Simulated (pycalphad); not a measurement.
Computed with pycalphad from the COST 507 light-alloy database (1999), at 1 atm. These are 1990s assessments: newer ones move some temperatures and phases. Kinetics are ignored, which matters at the lower temperatures.

Question: How does the equilibrium phase assembly of Mn-5.06Fe (at.%) change on cooling from 1777 °C to 227 °C?

Answer: 
```json
[
 {"T (°C)": "1238.8", "phases above": "liquid", "phases below": "bcc + liquid"},
 {"T (°C)": "1238.5", "phases above": "bcc + liquid", "phases below": "bcc"},
 {"T (°C)": "1183.9", "phases above": "bcc", "phases below": "bcc + fcc"},
 {"T (°C)": "1180.2", "phases above": "bcc + fcc", "phases below": "fcc"},
 {"T (°C)": "1126.7", "phases above": "fcc", "phases below": "β-Mn + fcc"},
 {"T (°C)": "1124.4", "phases above": "β-Mn + fcc", "phases below": "β-Mn"},
 {"T (°C)": "715.9", "phases above": "β-Mn", "phases below": "α-Mn + β-Mn"},
 {"T (°C)": "715.6", "phases above": "α-Mn + β-Mn", "phases below": "α-Mn"}
]
```
Changes were sought between steps of 50 K, so a narrower field can be missed.
